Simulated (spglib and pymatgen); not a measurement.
**Ca(CuO₂)₂ structure problem**

```cif
data_Ca4Cu8O16
_chemical_formula_sum 'Ca4 Cu8 O16'
_space_group_name_H-M_alt 'I41/a :1'
_space_group_IT_number 88
_space_group_name_Hall 'I 4bw -1bw'
_cell_length_a 5.70982
_cell_length_b 5.70982
_cell_length_c 9.41418
_cell_angle_alpha 90.000
_cell_angle_beta 90.000
_cell_angle_gamma 90.000
loop_
_space_group_symop_operation_xyz
  'x, y, z'
  '-y, x+1/2, z+1/4'
  '-x+1/2, -y+1/2, z+1/2'
  'y+1/2, -x, z+3/4'
  '-x, -y+1/2, -z+1/4'
  'y, -x, -z'
  'x+1/2, y, -z+3/4'
  '-y+1/2, x+1/2, -z+1/2'
  'x+1/2, y+1/2, z+1/2'
  '-y+1/2, x, z+3/4'
  '-x, -y, z'
  'y, -x+1/2, z+1/4'
  '-x+1/2, -y, -z+3/4'
  'y+1/2, -x+1/2, -z+1/2'
  'x, y+1/2, -z+1/4'
  '-y, x, -z'
loop_
_atom_site_label
_atom_site_type_symbol
_atom_site_symmetry_multiplicity
_atom_site_Wyckoff_symbol
_atom_site_fract_x
_atom_site_fract_y
_atom_site_fract_z
_atom_site_occupancy
Ca1 Ca 4 a 0.00000 0.00000 0.00000 1
Cu1 Cu 8 d 0.25000 0.00000 0.37500 1
O1 O 16 f 0.22483 0.35719 0.04908 1
```

Which lines does a powder of this crystal give with neutron radiation (λ = 1.5401 Å)?

Simulated powder pattern, neutron, λ = 1.5401 Å (kinematic, ideal powder, no thermal factors, coherent scattering alone; the 30 strongest lines at most, above 1 %, up to 2θ = 90°):

```
2θ (°)  I/Imax (%)          hkl
------  ----------  -----------
18.15           22        (101)
31.30          8.3        (200)
32.52          2.5        (103)
36.42          100  (121)+(211)
36.78           17        (202)
44.51           31        (114)
51.02           26        (105)
54.36           30  (312)+(132)
56.48           36        (303)
59.09           17  (231)+(321)
60.34           32        (224)
61.08           17  (215)+(125)
65.29           11        (400)
66.00           25  (233)+(323)
68.11           31        (206)
68.39           13  (141)+(411)
68.63          7.3        (402)
72.07          3.0        (107)
74.19          9.3  (240)+(420)
74.86          5.1  (413)+(143)
77.35           50  (422)+(242)
78.24          5.8        (404)
78.90          7.6  (235)+(325)
80.65           25  (217)+(127)
82.47          3.2        (334)
85.57          2.5  (341)+(501)
85.94          5.4        (118)
86.65          4.8  (244)+(424)
87.30           16  (145)+(415)
89.96           17  (152)+(512)
```

Structure: Materials Project mp-1047437, relaxed with DFT. By spglib and pymatgen, symprec 0.01 Å.
